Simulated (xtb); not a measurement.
The aim was a calculation of C$_{3}$H$_{12}$BN, charge -1, doublet, at the geometry of the source list (a state made from the parent by changing its charge; the spin is typed, not shown lowest) with GFN2-xTB with ALPB(water) in xtb 6.7.1.

Input for xtb:
```
$ xtb mol.xyz --gfn 2 --chrg -1 --uhf 1 --alpb water --json

# file mol.xyz
17

B     0.73750000    1.03520000    0.98470000
H     1.90450000    0.92400000    0.77220000
H     0.32390000    2.11630000    0.70250000
H     0.44290000    0.70950000    2.09220000
C     0.28370000    0.31700000   -1.41040000
N    -0.02000000   -0.02810000   -0.02680000
C    -1.46080000    0.04080000    0.18640000
C     0.44840000   -1.38070000    0.25100000
H    -0.19710000   -0.37960000   -2.10670000
H     1.36090000    0.29130000   -1.56150000
H    -0.06310000    1.32760000   -1.61550000
H    -1.68590000   -0.21350000    1.22000000
H    -1.99290000   -0.64740000
H    -1.80510000    1.05680000    0.00480000
H    -0.04610000   -2.11190000   -0.39860000
H     1.52390000   -1.43000000    0.09490000
H     0.24530000   -1.62730000    1.29110000
```

It wrote (shortened):

```
########################################################################
[ERROR] Program stopped due to fatal error
-2- reading geometry input 'mol.xyz' failed
-1- Error: Could not parse coordinates from xyz file
  --> mol.xyz:15:31
   |
15 | H    -1.99290000   -0.64740000
   |                               ^ expected real value
   |
########################################################################
```

**Question.** Diagnose this run.

**Answer.** The z coordinate of atom 13 was lost. The program stops before any SCF cycle: `-1- Error: Could not parse coordinates from xyz file`. Mend: give three coordinates.
```diff
-H    -1.99290000   -0.64740000
+H     -1.99290000    -0.64740000    -0.48030000
```
The mended run converges to -16.69867 Eh.
